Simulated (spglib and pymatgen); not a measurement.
Space group Imma (No. 74); a = 7.3274 Å, b = 7.4339 Å, c = 10.5021 Å, α = β = γ = 90.00°

```tsv
atom	site	symmetry	x	y	z
Cs	4e	mm2	0.0000	0.2500	0.1228
Sb	4d	.2/m.	0.2500	0.2500	0.7500
W	4b	2/m..	0.0000	0.0000	0.5000
O	4e	mm2	0.0000	0.7500	0.1765
O	4e	mm2	0.0000	0.2500	0.4417
O	16j	1	0.1877	0.0577	0.6229
```

Task: List the strongest reflections for Cu Kα radiation (λ = 1.54184 Å).

Result: Simulated powder pattern, Cu Kα, λ = 1.54184 Å (kinematic, ideal powder, no thermal factors, no anomalous dispersion; the 30 strongest lines at most, above 1 %, up to 2θ = 90°):

```tsv
2θ (°)	I/Imax (%)	hkl
14.60	11	(011)
14.74	39	(101)
24.04	24	(112)
24.29	14	(200)
28.18	30	(013)
28.23	100	(121)
28.25	49	(103)
28.46	57	(211)
29.44	51	(022)
29.73	53	(202)
44.81	13	(033)
44.89	11	(105)
45.00	11	(231)
45.26	20	(321)
45.27	19	(303)
49.02	15	(040)
49.23	60	(224)
49.78	14	(400)
57.54	15	(143)
57.90	8.0	(305)
58.18	8.6	(413)
58.26	7.9	(026)
58.39	16	(242)
58.43	7.6	(206)
58.89	15	(422)
68.64	7.4	(145)
68.67	8.5	(127)
68.92	8.8	(343)
69.53	8.7	(521)
72.44	9.2	(440)
```

Structure: Materials Project mp-1540169, relaxed with DFT. By spglib and pymatgen, symprec 0.01 Å.
